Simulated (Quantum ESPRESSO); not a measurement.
```
CELL_PARAMETERS angstrom
      0.00000     4.35662     4.35662
      4.35662     0.00000     4.35662
      4.35662     4.35662     0.00000
ATOMIC_POSITIONS crystal
  Rb 0.75000 0.75000 0.75000
  Rb 0.25000 0.25000 0.25000
  Li 0.50000 0.50000 0.50000
  Y  0.00000 0.00000 0.00000
  F  0.74819 0.25181 0.25181
  F  0.25181 0.74819 0.74819
  F  0.25181 0.74819 0.25181
  F  0.74819 0.25181 0.74819
  F  0.25181 0.25181 0.74819
  F  0.74819 0.74819 0.25181
```
The geometry is a computed Materials Project entry, not a measured one. It is Rb2LiYF6 in Fm-3m; whether this form has been observed was not checked. Stability against distortions was not tested. Forces on the atoms reach 0.14 eV/Å at this level. The run has no spin polarisation.

With PBE (a modified build of Quantum ESPRESSO; gradients by PAW reconstruction on its ground state; JTH PAW datasets, 22.5 Ha):

```csv
quantity,PBE
Vzz F (a.u.),0.188
```

Cores are frozen. Against all-electron runs on small test molecules, this scheme's |Vzz| missed by −6 to +4 % (−29 % in KF) on F. The structure is static (0 K, no zero-point motion).

**Question.** What does the LDA, on its own JTH datasets and the same geometry, give?

**Answer.** 
| quantity | LDA | LDA − PBE |
|---|---|---|
| Vzz F (a.u.) | 0.170 | -0.018 |

As single numbers, gradients under 0.02 a.u. lie near what cutoff and mesh leave (some 0.003 a.u. in our sweeps).
